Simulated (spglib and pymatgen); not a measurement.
# NdSiRu structure problem

```cif
data_Nd2Ru2Si2
_chemical_formula_sum 'Nd2 Si2 Ru2'
_space_group_name_H-M_alt 'P4/nmm :1'
_space_group_IT_number 129
_space_group_name_Hall 'P 4ab 2ab -1ab'
_cell_length_a 4.22195
_cell_length_b 4.22195
_cell_length_c 6.93979
_cell_angle_alpha 90.000
_cell_angle_beta 90.000
_cell_angle_gamma 90.000
loop_
_space_group_symop_operation_xyz
  'x, y, z'
  '-y+1/2, x+1/2, z'
  '-x, -y, z'
  'y+1/2, -x+1/2, z'
  'x+1/2, -y+1/2, -z'
  '-y, -x, -z'
  '-x+1/2, y+1/2, -z'
  'y, x, -z'
  '-x+1/2, -y+1/2, -z'
  'y, -x, -z'
  'x+1/2, y+1/2, -z'
  '-y, x, -z'
  '-x, y, z'
  'y+1/2, x+1/2, z'
  'x, -y, z'
  '-y+1/2, -x+1/2, z'
loop_
_atom_site_label
_atom_site_type_symbol
_atom_site_symmetry_multiplicity
_atom_site_Wyckoff_symbol
_atom_site_fract_x
_atom_site_fract_y
_atom_site_fract_z
_atom_site_occupancy
Nd1 Nd 2 c 0.00000 0.50000 0.31849 1
Si1 Si 2 c 0.50000 0.00000 0.17167 1
Ru1 Ru 2 a 0.00000 0.00000 0.00000 1
```

List the strongest reflections for Cu Kα radiation (λ = 1.54184 Å).

Simulated powder pattern, Cu Kα, λ = 1.54184 Å (kinematic, ideal powder, no thermal factors, no anomalous dispersion; the 30 strongest lines at most, above 1 %, up to 2θ = 90°):

| 2θ (°) | I/Imax (%) | hkl |
|---|---|---|
| 12.76 | 33 | (001) |
| 24.68 | 84 | (101) |
| 29.93 | 11 | (110) |
| 32.65 | 86 | (111) |
| 33.43 | 63 | (102) |
| 38.93 | 27 | (003) |
| 39.83 | 100 | (112) |
| 42.84 | 68 | (200) |
| 44.67 | 2.2 | (103) |
| 44.88 | 4.9 | (201) |
| 50.07 | 25 | (211) |
| 55.40 | 29 | (212) |
| 57.42 | 21 | (104) |
| 59.26 | 30 | (203) |
| 61.85 | 11 | (114) |
| 62.19 | 22 | (220) |
| 63.78 | 1.6 | (221) |
| 67.97 | 5.0 | (301) |
| 70.22 | 1.9 | (204) |
| 70.54 | 2.0 | (310) |
| 72.03 | 16 | (311) |
| 72.48 | 6.5 | (302) |
| 74.24 | 20 | (214) |
| 75.55 | 14 | (115) |
| 75.85 | 15 | (223) |
| 76.44 | 28 | (312) |
| 83.60 | 4.0 | (006) |
| 83.78 | 5.8 | (321) |
| 88.03 | 8.2 | (322) |
| 89.72 | 6.4 | (304) |

Coordinates from mp-5239 of the Materials Project (computed, not measured). (spglib and pymatgen; tolerance 0.01 Å.)
